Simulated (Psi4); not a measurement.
HBN, charge +1, singlet, at a GFN2-xTB geometry (a state made from the parent by changing its charge); MP2/6-31+G* (Psi4).

Input for Psi4:
```
memory 2 GB

molecule {
1 1
  B    -0.00000000   -0.00000000   -0.83000419
  N     0.00000000    0.00000000    0.39090477
  H     0.00000000    0.00000000    1.41368758
}

set basis 6-31+g*
set freeze_core true

energy('mp2')
print_variables()
```

The log (banner, timings and long lists left out):

```
    SCF Algorithm Type (re)set to DF.

   => Loading Basis Set <=

    Name: 6-31+G*
    Role: ORBITAL
    Keyword: BASIS

         ---------------------------------------------------------
                                   SCF
               by Justin Turney, Rob Parrish, Andy Simmonett
                          and Daniel G. A. Smith
                              RHF Reference
         ---------------------------------------------------------

  ==> Geometry <==

    Molecular point group: c2v
    Full point group: C_inf_v

    Geometry (in Angstrom), charge = 1, multiplicity = 1:

       Center              X                  Y                   Z               Mass
    ------------   -----------------  -----------------  -----------------  -----------------
         B            0.000000000000     0.000000000000    -0.743949853540    11.009305360000
         N            0.000000000000     0.000000000000     0.476959106460    14.003074004430
         H            0.000000000000     0.000000000000     1.499741916460     1.007825032230

  Running in c2v symmetry.

  Rotational constants: A = ************  B =      1.46009  C =      1.46009 [cm^-1]
  Rotational constants: A = ************  B =  43772.39328  C =  43772.39328 [MHz]
  Nuclear repulsion =   19.970993951361958

  Charge       = 1
  Multiplicity = 1
  Electrons    = 12
  Nalpha       = 6
  Nbeta        = 6

  ==> Algorithm <==

  SCF Algorithm Type is DF.
  DIIS enabled.
  MOM disabled.
  Fractional occupation disabled.
  Guess Type is SAD.
  Energy threshold   = 1.00e-08
  Density threshold  = 1.00e-08
  Integral threshold = 1.00e-12

  ==> Primary Basis <==

  Basis Set: 6-31+G*
    Blend: 6-31+G*
    Number of shells: 18
    Number of basis functions: 40
    Number of Cartesian functions: 40
    Spherical Harmonics?: false
    Max angular momentum: 2

   => Loading Basis Set <=

    Name: (6-31+G* AUX)
    Role: JKFIT
    Keyword: DF_BASIS_SCF

  ==> Integral Setup <==

  SCF_SUBTYPE=INCORE selected. In-core MEM_DF algorithm will be used.
  Using in-core AOs.

  ==> MemDFJK: Density-Fitted J/K Matrices <==

    J tasked:                   Yes
    K tasked:                   Yes
    wK tasked:                   No
    Algorithm:                 Core
    Schwarz Cutoff:           1E-12
    Mask sparsity (%):       0.0000
    Fitting Condition:        1E-10

   => Auxiliary Basis Set <=

  Basis Set: (6-31+G* AUX)
    Blend: HEAVY-AUG-CC-PVDZ-JKFIT
    Number of shells: 65
[...]
  @DF-RHF Final Energy:   -79.21508712880654
    Total Energy =                        -79.2150871288065446
[...]

  //>>>>>>>>>>>>>>>>>>>>>>>>>>>>>>>>>>>//
  //               DFMP2               //
  //<<<<<<<<<<<<<<<<<<<<<<<<<<<<<<<<<<<//

   => Loading Basis Set <=

    Name: (6-31+G* AUX)
    Role: RIFIT
    Keyword: DF_BASIS_MP2

	 --------------------------------------------------------
	                          DF-MP2
	      2nd-Order Density-Fitted Moller-Plesset Theory

	        Rob Parrish, Justin Turney, Andy Simmonett,
	           Ed Hohenstein, and C. David Sherrill
	 --------------------------------------------------------

   => Auxiliary Basis Set <=

  Basis Set: (6-31+G* AUX)
    Blend: HEAVY-AUG-CC-PVDZ-RI
    Number of shells: 50
    Number of basis functions: 158
    Number of Cartesian functions: 187
    Spherical Harmonics?: true
    Max angular momentum: 3

	 --------------------------------------------------------
	                 NBF =    40, NAUX =   158
	 --------------------------------------------------------
	   CLASS    FOCC     OCC    AOCC    AVIR     VIR    FVIR
	   PAIRS       2       6       4      34      34       0
	 --------------------------------------------------------

	-----------------------------------------------------------
	 ==================> DF-MP2 Energies <====================
	-----------------------------------------------------------
	 Reference Energy          =     -79.2150871288065446 [Eh]
	 Singles Energy            =      -0.0000000000000000 [Eh]
	 Same-Spin Energy          =      -0.0579423647410967 [Eh]
	 Opposite-Spin Energy      =      -0.1732059770342612 [Eh]
	 Correlation Energy        =      -0.2311483417753579 [Eh]
	 Total Energy              =     -79.4462354705818967 [Eh]
	-----------------------------------------------------------
	 ================> DF-SCS-MP2 Energies <==================
	-----------------------------------------------------------
	 SCS Same-Spin Scale       =       0.3333333333333333 [-]
	 SCS Opposite-Spin Scale   =       1.2000000000000000 [-]
	 SCS Same-Spin Energy      =      -0.0193141215803656 [Eh]
	 SCS Opposite-Spin Energy  =      -0.2078471724411134 [Eh]
	 SCS Correlation Energy    =      -0.2271612940214790 [Eh]
	 SCS Total Energy          =     -79.4422484228280297 [Eh]
	-----------------------------------------------------------

  Variable Map:
  ----------------------------------------------------------------------------
[...]
  Array Variable Map:
  ----------------------------------------------------------------------------
[...]
[...]
```
